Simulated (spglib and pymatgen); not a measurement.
Film: NdSnPt, P-62m (No. 189), a = b = 7.6134 Å, c = 4.1286 Å, α = β = 90.00°, γ = 120.00°.

Substrate: InP, F-43m (No. 216), a = b = c = 5.9039 Å, α = β = γ = 90.00°; face (111).

Task: Find a small coincidence cell for low-index faces of NdSnPt on InP (111), and its misfit.

Result: Several could match; the one computed here: lattice matching after Zur and McGill, cells up to 250 Å², about 3 % in length and 1 % in angle, strain as put on the film; geometry alone, chemistry at the interface ignored.

| film face | film meshes | substrate meshes | area (Å²) | side 1 (Å) | side 2 (Å) | angle (°) | strain 1 (%) | strain 2 (%) |
|---|---|---|---|---|---|---|---|---|
| (001) | 4 | 13 | 196.2 | 15.05 | 15.05 | 60.0 | -1.1 | -1.1 |
| (100) | none | – | – | – | – | – | – | – |
| (110) | none | – | – | – | – | – | – | – |
| (101) | none | – | – | – | – | – | – | – |

InP: The structure is the DFT-relaxed one (GGA, GGA+U or r2SCAN) of Materials Project entry mp-20351.

Coordinates from mp-21111 of the Materials Project (computed, not measured). Worked out with spglib and pymatgen to 0.01 Å.
